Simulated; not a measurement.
An input for the program (SnO2 (Cassiterite)):

```yaml
crystal:
  lattice:
    - [4.738, 0.0, 0.0]
    - [0.0, 4.738, 0.0]
    - [0.0, 0.0, 3.1865]
  atoms:
    - { symbol: Sn, position: [0.0, 0.0, 0.0] }
    - { symbol: Sn, position: [0.5, 0.5, 0.5] }
    - { symbol: O, position: [0.3071, 0.3071, 0.0] }
    - { symbol: O, position: [0.1929, 0.8071, 0.5] }
    - { symbol: O, position: [0.6929, 0.6929, 0.0] }
    - { symbol: O, position: [0.8071, 0.1929, 0.5] }
kpoints:
  mp_grid: { grid: [10, 10, 14] }
hamiltonian:
  xc: pbe
scf:
  occupations: { method: fixed }
gw:
  n_empty_bands: 49
  ecut_chi: 110
  qp_bands: [v1, c1]
  qp_kpoints: []
  bse:
    transition_bands: [v2, c2]
    qp_source: scissors
    spin: singlet
    broadening: 0.05
    e_max: 5
    de: 0.05
    n_excitons: 8
    scissors: 1.515
```

```sh
dft run input.yaml --threads 3 --pin off --max-ram 92160MiB --backend cuda --events-out ev --progress --plain --runs-dir out --devices 1 --max-vram 13GiB  # rebuilt from the run's record
```

How long will it take on 1 × NVIDIA H100 80GB HBM3 (shared by 6 runs) with 3 threads of AMD EPYC 7R13 (Zen 3), shared host, and how much memory?

It took 4.5 min; on shared hardware allow 2.3 min to 9 min. Peak host memory was 3.6 GiB. The sizes that set the cost: 1411 plane waves a state, 168 irreducible k points, 75 bands summed, 181 plane waves in the screening, 5622 rows in the electron-hole matrix and 6 SCF cycles.

The kernel grows as the square of the matrix size, and full diagonalisation as its cube.

[Paths, hosts, dates, memory and timing lines, banners, echoed tables and standing remarks are left out of the program output.]

[Logs are printed without paths, hosts, clocks, repeated set-up lines and the standing remarks that a program may print on its own settings, such as how far it seeks lower states.]

[Runs of the session that timed out or met a known fault of the program may be left out.]

[Cells called generated may have been cut or substituted from an entry of the Crystallography Open Database or the Materials Project.]

[Hosts, paths, dates, database ids (printed as entryN), source tags and the programs' standing remarks are cut or masked in the printed files.]
